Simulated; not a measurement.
A self-consistent single point of CaF₂ (P1, 3 atoms in the cell) with the unnamed code.

Level of theory: PBE (plane waves, PAW; the unnamed code).

The change in words: atoms moved at random. Reference geometry:
```
CaF2
1.0
    0.00000     2.76522     2.76522
    2.76522     0.00000     2.76522
    2.76522     2.76522     0.00000
Ca F
1 2
Direct
  0.00000   0.00000   0.00000
  0.25000   0.25000   0.25000
  0.75000   0.75000   0.75000
```

Reference input (self-consistent single point, DFT, PBE, plane waves, default PAW files): kpoints.mp_grid.grid = 8 8 8; hamiltonian.xc = pbe; hamiltonian.pseudopotentials = {kind: paw} (the program's default PAW files); scf.occupations.method = fermi_dirac; scf.occupations.width = 0.01 eV. This run's input differs from it in these lines:

Input for the unnamed code:
```diff
@@ -6,5 +6,5 @@
   atoms:
-    - { symbol: Ca, position: [0.000000, 0.000000, 0.000000] }
-    - { symbol: F, position: [0.250000, 0.250000, 0.250000] }
-    - { symbol: F, position: [0.750000, 0.750000, 0.750000] }
+    - { symbol: Ca, position: [-0.007798, 0.019836, -0.018625] }
+    - { symbol: F, position: [0.246857, 0.245270, 0.254851] }
+    - { symbol: F, position: [0.760941, 0.734894, 0.763774] }
 kpoints:
```

Output (repeated stretches shortened):

```
SCF iter   1: F=—  HF=-3439.776746 eV  |F-HF|=—  |Δ(HF+E_count)|=         —  Δρ=7.31e-4  dr2=1.25e-4  ethr=1.77e-3  ⟨swp⟩=7.4  Hψ=26953  notcnv=0
all-band conjugate gradients solve this SCF's bands
preconditioner: auto → none
SCF iter   2: F=—  HF=-3439.777151 eV  |F-HF|=—  |Δ(HF+E_count)|=   4.05e-4  Δρ=1.03e-3  dr2=3.40e-4  ethr=5.21e-7  ⟨swp⟩=2.6  Hψ=10813  notcnv=0
SCF iter   3: F=—  HF=-3439.777095 eV  |F-HF|=—  |Δ(HF+E_count)|=   5.54e-5  Δρ=4.14e-4  dr2=6.06e-5  ethr=5.21e-7  ⟨swp⟩=2.0  Hψ=6477  notcnv=0  defer=1
SCF iter   4: F=—  HF=-3439.776992 eV  |F-HF|=—  |Δ(HF+E_count)|=   1.03e-4  Δρ=5.39e-5  dr2=4.49e-7  ethr=2.52e-7  ⟨swp⟩=2.0  Hψ=7547  notcnv=0  defer=1
SCF iter   5: F=—  HF=-3439.776994 eV  |F-HF|=—  |Δ(HF+E_count)|=   2.39e-6  Δρ=2.28e-5  dr2=1.38e-7  ethr=1.87e-9  ⟨swp⟩=2.0  Hψ=7309  notcnv=0
SCF iter   6: F=-3439.776994 eV  HF=-3439.776994 eV  |F-HF|=4.11e-8  |Δ(HF+E_count)|=   9.55e-8  Δρ=1.12e-5  dr2=4.83e-8  ethr=4.17e-10  ⟨swp⟩=5.0  Hψ=18214  notcnv=0
SCF 1 converged in 6 iterations: F = -3439.776994 eV  dr2 = 4.83e-8
Free energy (F): -3439.776994 eV
Internal energy: -3439.776994 eV  (E = F + TS)
E sigma→0 (E₀):  -3439.776994 eV
Fermi energy:    6.517176 eV
--- Forces (eV/Å), atoms counted from 1 ---
  atom   1  Ca    -0.03685884     0.39528935    -0.19506486
  atom   2  F     -0.03762470     0.00605603     0.12160606
  atom   3  F      0.07447833    -0.40134255     0.07346267
--- Stress (GPa, compression-positive) ---
       -0.187084       0.008440       0.472292
        0.008440      -0.260755      -0.380561
        0.472292      -0.380561      -0.223435
  P = ⅓ Tr σ = -0.2238 GPa (-2.238 kbar)
  The stress holds the Pulay correction. Without it, at fixed plane waves, as pw.x and ABINIT print it: P = -0.7690 GPa
```

The run converged in 6 iterations. Against the reference run the free energy goes up by 10.9 meV/atom, the pressure goes from -0.80 to -0.22 GPa, the largest force goes from 0.000 to 0.442 eV/Å and the gap on the mesh goes from 7.080 to 7.049 eV.

The starting cell has typed, rounded lattice constants, without a prior relaxation at this level. Its lattice was rescaled by a random factor within 2.5 % of one. For this run, on top of that: atoms moved at random. The unnamed code's pressure includes its estimate of the finite-basis (Pulay) stress. Without the estimate this run gives -0.77 GPa.
